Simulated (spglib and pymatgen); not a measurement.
Simulated powder pattern, Fe Kα, λ = 1.93735 Å (kinematic, ideal powder, no thermal factors, no anomalous dispersion; the 14 strongest lines at most, above 1 %, up to 2θ = 90°):

| 2θ (°) | I/Imax (%) |
|---|---|
| 31.57 | 39 |
| 32.49 | 8.4 |
| 38.15 | 23 |
| 45.93 | 100 |
| 50.96 | 26 |
| 51.55 | 19 |
| 62.27 | 5.9 |
| 64.86 | 19 |
| 65.91 | 14 |
| 68.03 | 10 |
| 74.44 | 10 |
| 75.42 | 15 |
| 76.93 | 8.0 |
| 80.77 | 6.4 |

Which structure gives this pattern?
A. TmRh3C, Pm-3m (No. 221), a = b = c = 4.1260 Å, α = β = γ = 90.00°
B. TmCoC2, Amm2 (No. 38), a = 3.4630 Å, b = 4.4549 Å, c = 5.9280 Å, α = β = γ = 90.00°
C. TmCoSi2, Cmcm (No. 63), a = 3.9595 Å, b = 16.1963 Å, c = 3.9537 Å, α = β = γ = 90.00°
D. Tm(CoSi)2, I4/mmm (No. 139), a = b = 3.8234 Å, c = 9.6187 Å, α = β = γ = 90.00°

B, TmCoC2, Amm2 (No. 38), a = 3.4630 Å, b = 4.4549 Å, c = 5.9280 Å, α = β = γ = 90.00°

Other candidates: TmRh3C, DFT-relaxed, Materials Project mp-10714; TmCoSi2, DFT-relaxed, Materials Project mp-1025408; Tm(CoSi)2, DFT-relaxed, Materials Project mp-3262.

Structure: Materials Project mp-13502, relaxed with DFT. Worked out with spglib and pymatgen to 0.01 Å.
